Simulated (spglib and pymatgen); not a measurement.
Space group Fm-3m (No. 225); a = b = c = 11.648 Å, α = β = γ = 90.00°

```
atom  site  symmetry       x       y       z
----  ----  --------  ------  ------  ------
K       8c      -43m  0.2500  0.2500  0.2500
Yb     24e      4m.m  0.0000  0.0000  0.2719
F      48h      m.m2  0.0000  0.1683  0.1683
F      32f       .3m  0.3865  0.3865  0.3865
```

### Question
With the formal charges K +1, Yb +3, F -1, give the electrostatic site potentials and the Ewald energy per formula unit.

### Answer
Ewald energy -182.72 eV per KYb3F10 (-17630 kJ/mol). Potentials: K (8c) -11.74 V, Yb (24e) -27.08 V, F (48h) 9.18 V, F (32f) 13.73 V (zero of potential: the cell average). This is the point-charge term alone, without repulsion, polarisation or covalency.

Structure: Materials Project mp-640562, relaxed with DFT. (spglib and pymatgen; tolerance 0.01 Å.)
